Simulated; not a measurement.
# The gap of NaCaF3 (cubic perovskite) (Pm-3m): a ladder of methods and an error budget, part 2 of 2

The study climbs from cheap functionals to G0W0 on NaCaF3 (cubic perovskite) (Pm-3m) and then asks what each convergence step is worth.

Density functionals, hybrids, G0W0, plane waves, PAW. Known limits of the many-body steps: not at the basis limit.

So far. Step 5 (HSE06): The gap stands +2.00 eV against PBE. Step 6 (G0W0, 4×4×4 mesh, 64 empty bands, screening to 48 eV): The gap on the mesh goes from 5.07 eV to 8.76 eV, a correction of +3.69 eV. Between the two edge states, bare exchange in place of the xc potential would open the gap by 11.55 eV, and correlation takes back 7.86 eV.

## Step 7: G0W0, 4×4×4 mesh, 254 empty bands, screening to 120 eV

Level of this step: G0W0 on PBE, plane waves, PAW.

Another rung: the empty bands reach about as high as the screening cutoff, so the two stay in balance.

input.yaml reads:

```yaml
crystal:
  lattice:
    - [4.3985019504, 0.0, 0.0]
    - [0.0, 4.3985019504, 0.0]
    - [0.0, 0.0, 4.3985019504]
  atoms:
    - { symbol: Na, position: [0.0, 0.0, 0.0] }
    - { symbol: Ca, position: [0.5, 0.5, 0.5] }
    - { symbol: F, position: [0.5, 0.5, 0.0] }
    - { symbol: F, position: [0.5, 0.0, 0.5] }
    - { symbol: F, position: [0.0, 0.5, 0.5] }
kpoints:
  mp_grid: { grid: [4, 4, 4] }
hamiltonian:
  xc: pbe
scf:
  occupations: { method: fixed }
gw:
  n_empty_bands: 254
  ecut_chi: 120.0
  qp_bands: [v2, c2]
  qp_kpoints: band_edges
  screening: { model: contour_deformation }
```

The run is started by

```sh
$ dft run input.yaml --threads 4 --pin off --max-ram 17510MiB --backend cpu --events-out ev --progress --plain --runs-dir out
```

Numbers of over 12 decimals in the logs are rounded to 6 here.

Log:

```text
[...]
Crystal: 5 atoms, lattice volume = 85.097 Å³
Basis set: ecut = 420 eV, 1743 PW (Γ)
Bands: 25, of which v1, the nominal top of the filled ones, is band 20 counted from 1 (19 counted from 0)
Symmetry: 48 space group operations
[...]
k-points: 10 of 64
[...]
SCF iter   1: F=—  HF=-5736.336526 eV  |F-HF|=—  |Δ(HF+E_count)|=         —  Δρ=6.16e-4  dr2=2.10e-4  ethr=1.77e-3  ⟨swp⟩=4.9  Hψ=1101  notcnv=0  defer=23
[...]
SCF iter   6: F=-5736.336936 eV  HF=-5736.336936 eV  |F-HF|=3.01e-9  |Δ(HF+E_count)|=   3.46e-7  Δρ=2.47e-6  dr2=9.96e-9  ethr=2.50e-10  ⟨swp⟩=7.9  Hψ=1074  notcnv=0
SCF 1 converged in 6 iterations: F = -5736.336936 eV  dr2 = 9.96e-9
[...]
G₀W₀ screening: q 1/10
[... further progress lines ...]
SCF converged after 6 iterations
Free energy (F): -5736.336936 eV
[...]
Internal energy: -5736.336936 eV  (E = F + TS)
E sigma→0 (E₀):  -5736.336936 eV
Fermi energy:    0.413086 eV
[...]
--- Band table (eV; the first three rows and the last of 10) ---
  k-point 0: bands = [... 16 lower, 0.0079, 0.2523, 0.2523, 0.2523, 5.4800, 9.8379, 9.8379, 9.8379, ... 1 higher]
  k-point 1: bands = [... 16 lower, -0.0889, -0.0456, 0.2195, 0.2195, 6.1954, 9.9046, 10.0456, 10.0456, ... 1 higher]
  k-point 2: bands = [... 16 lower, -0.2935, -0.0981, 0.2030, 0.2030, 7.5448, 8.4366, 9.9743, 10.2347, ... 1 higher]
  k-point 9: bands = [... 16 lower, -0.9544, 0.4131, 0.4131, 0.4131, 8.8254, 10.3502, 10.3502, 10.3502, ... 1 higher]
[...]
0    19      0.2523   -31.6826     5.4991   -23.9443  0.7826    -2.0580    -1.9868  root
     0    20      0.2523   -31.6826     5.4991   -23.9443  0.7826    -2.0580    -1.9868  root
     0    21      5.4800    -3.9009    -2.6231    -7.7050  0.8941     6.6694     6.6610  root
     0    22      9.8379    -7.2887    -4.1941   -14.3638  0.8588    12.8001    12.7188  root
     1    19      0.2195   -31.6166     5.4971   -23.8711  0.7824    -2.1011    -2.0289  root
     1    20      0.2195   -31.6166     5.4971   -23.8711  0.7824    -2.1011    -2.0289  root
     1    21      6.1954    -4.8370    -2.5383    -8.6427  0.8878     7.4731     7.4629  root
     1    22      9.9046    -7.4139    -4.2387   -14.5786  0.8577    12.9156    12.8306  root
     2    19      0.2030   -31.5672     5.5020   -23.8098  0.7820    -2.1256    -2.0524  root
     2    20      0.2030   -31.5672     5.5020   -23.8098  0.7820    -2.1256    -2.0524  root
     2    21      7.5448    -6.1913    -2.4479   -10.1357  0.8760     9.0584     9.0413  root
     2    22      8.4366    -4.4489    -2.8516    -8.6015  0.8842     9.7502     9.7376  root
     3    19      0.1528   -31.5503     5.4793   -23.8112  0.7829    -2.1803    -2.1071  root
     3    20      0.1686   -30.8291     5.4940   -23.0480  0.7781    -2.1988    -2.1185  root
     3    21      6.8143    -5.3511    -2.5144    -9.2109  0.8834     8.1720     8.1597  root
     3    22      9.9847    -7.6586    -3.6012   -13.7151  0.8576    12.5018    12.4401  root
     4    19      0.1067   -31.4944     5.4763   -23.7475  0.7828    -2.2384    -2.1639  root
     4    20      0.2396   -30.9159     5.4868   -23.1536  0.7784    -2.1146    -2.0360  root
     4    21      7.9327    -6.2612    -2.4951   -10.3109  0.8742     9.5066     9.4872  root
     4    22      9.0299    -4.9103    -2.8150    -9.0845  0.8794    10.4041    10.3891  root
     5    19      0.0026   -31.6262     5.4603   -23.8751  0.7844    -2.3633    -2.2881  root
     5    20      0.4076   -31.2988     5.5021   -23.5539  0.7788    -1.9095    -1.8352  root
     5    21      8.5519    -6.8079    -2.6063   -11.1750  0.8687    10.3400    10.3126  root
     5    22      9.9061    -5.2363    -2.7359    -9.3713  0.8723    11.3242    11.3052  root
[...]
8    19      0.2298   -30.8748     5.4796   -23.1178  0.7785    -2.1264    -2.0477  root
     8    20      0.4103   -31.3106     5.5033   -23.5653  0.7788    -1.9058    -1.8316  root
     8    21      8.6571    -5.3606    -2.6894    -9.7060  0.8762    10.3369    10.3130  root
     8    22     10.1527    -7.5730    -3.0682   -12.6488  0.8572    12.2039    12.1601  root
     9    19      0.4131   -31.3223     5.5045   -23.5767  0.7788    -1.9021    -1.8281  root
     9    20      0.4131   -31.3223     5.5045   -23.5767  0.7788    -1.9021    -1.8281  root
     9    21      8.8254    -2.6511    -2.8205    -6.9069  0.8908    10.2778    10.2606  root
     9    22     10.3502    -9.1803    -3.3735   -14.9954  0.8466    12.8631    12.7917  root
```

Wall time 37 s (4 threads of Arm Neoverse V1, shared host); peak memory 0.79 GiB; 2.3 min of CPU time.

Numbers from this step:

- bands summed: 274
- RPA ε∞ on this mesh (eigenvalues): 1.888, 1.888, 1.888
- plane waves in the screening matrix: 251
- q-points in the mesh: 64
- G0W0 gap on the mesh: 8.489 eV
- k of the valence top: -0.5, -0.5, -0.5
- k of the conduction bottom: 0, 0, 0
- starting gap on the mesh: 5.067 eV
- Z at the valence top: 0.7788
- Z at the conduction bottom: 0.8941
- least direct G0W0 gap on the computed points: 8.648 eV

Against the run with 4×4×4 mesh, 64 empty bands, screening to 48 eV, the gap moves by −0.27 eV.

Limits: finite bands, cutoff and mesh. v1 is the top filled band, c1 the lowest empty one. Levels before and after the correction, in eV, zero at the valence-band top of each column:

```csv
,conduction bottom,valence top
Kohn-Sham,5.07,0.00
G0W0,8.49,0.00
```

```csv
,level,occupation,energy (eV)
Kohn-Sham,Γ v2-v1,2,-0.161
Kohn-Sham,Γ c1,0,5.067
Kohn-Sham,Γ c2,0,9.425
Kohn-Sham,(-0.5 -0.5 -0.5) v2-v1,2,0.000
Kohn-Sham,(-0.5 -0.5 -0.5) c1,0,8.412
Kohn-Sham,(-0.5 -0.5 -0.5) c2,0,9.937
G0W0,Γ v2-v1,2,-0.159
G0W0,Γ c1,0,8.489
G0W0,Γ c2,0,14.547
G0W0,(-0.5 -0.5 -0.5) v2-v1,2,0.000
G0W0,(-0.5 -0.5 -0.5) c1,0,12.089
G0W0,(-0.5 -0.5 -0.5) c2,0,14.620
```

The parts of the quasiparticle energy at the two band edges (eV; QP = start + Σx + Σc − Vxc):

```csv
run,edge,start,Σx,Σc,Vxc,Z,QP
84 bands,valence top,0.41,-31.32,5.31,-23.58,0.79,-2.02
84 bands,conduction bottom,5.48,-3.90,-2.54,-7.71,0.89,6.74
274 bands,valence top,0.41,-31.32,5.50,-23.58,0.78,-1.83
274 bands,conduction bottom,5.48,-3.90,-2.62,-7.71,0.89,6.66
```

## Step 8: The ladder

Times are wall times on 4 threads of Arm Neoverse V1, shared host, good to a factor of about two. G0W0 rows are gaps on the mesh, lowered by the amount that the mesh misses the start's edges, a rough step that assumes the same correction there.

```csv
level,gap (eV),least direct gap (eV),time
PBE,5.07,5.23,1.5 s
r2SCAN,5.89,6.04,2.8 s
HSE06,7.06,7.25,17 s
G0W0@PBE (64 empty bands),8.76,-,5.8 s
G0W0@PBE (254 empty bands),8.49,-,37 s
```

## Step 9: Adding up the best estimate

```csv
term,eV,running total (eV)
"G0W0 on the mesh, top rung",8.489,8.489
"to the limit, by a line in one over the bands through the two top rungs",−0.119,8.370
```

## Step 10: What came out

```json
{
  "PBE gap": "5.07 eV, indirect",
  "HSE06": "7.06 eV",
  "G0W0, top rung on the mesh": "8.49 eV",
  "best estimate, G0W0@PBE": "8.37 eV",
  "GW settings of the top rung": "4×4×4 mesh, 254 empty bands, screening to 120 eV",
  "known limits": "one-shot GW, static lattice; one k mesh, untested"
}
```

In words: The best estimate for G0W0@PBE is 8.37 eV, indirect by PBE, against 5.07 eV at the start. The limit rests on the two highest rungs, unchecked by another pair. Among the functionals HSE06 comes nearest: −1.31 eV from the estimate. All runs took 71 s, 61 % of it in G0W0. This is the ideal cubic cell; many perovskites, halides above all, are cubic only on average, and local tilts or off-centring can widen the gap.

[Paths, hosts, dates, memory and timing lines, banners, echoed tables and standing remarks are left out of the program output.]

[Logs are printed without paths, hosts, clocks, repeated set-up lines and the standing remarks that a program may print on its own settings, such as how far it seeks lower states.]

[Runs of the session that timed out or met a known fault of the program may be left out.]

[Cells called generated may have been cut or substituted from an entry of the Crystallography Open Database or the Materials Project.]

[Hosts, paths, dates, database ids (printed as entryN), source tags and the programs' standing remarks are cut or masked in the printed files.]
